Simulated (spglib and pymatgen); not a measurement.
## Cu₃SbF₁₂ in Im-3m

Space group Im-3m (No. 229); a = 7.744 Å, b = 7.744 Å, c = 7.744 Å, α = 90.00°, β = 90.00°, γ = 90.00°

| atom | site | symmetry | x | y | z |
|---|---|---|---|---|---|
| Cu | 6b | 4/mm.m | 0.0000 | 0.0000 | 0.5000 |
| Sb | 2a | m-3m | 0.0000 | 0.0000 | 0.0000 |
| F | 12d | -4m.2 | 0.0000 | 0.2500 | 0.5000 |
| F | 12e | 4m.m | 0.0000 | 0.0000 | 0.2430 |

### Question
Do the factor-group analysis of the Γ-point phonons.

### Answer
Point group m-3m, 16 atoms in the primitive cell, 48 modes. Γ = A1g + A2g + 2Eg + 2T1g + 2T2g + 7T1u + 3T2u. Acoustic: T1u. IR active: 6T1u. Raman active: A1g + 2Eg + 2T2g. Silent: A2g + 2T1g + 3T2u. (Labels as in phonopy's character tables, standard setting.)…

The structure is the DFT-relaxed one (GGA, GGA+U or r2SCAN) of Materials Project entry mp-1232290. Analysis: spglib and pymatgen, 0.01 Å.
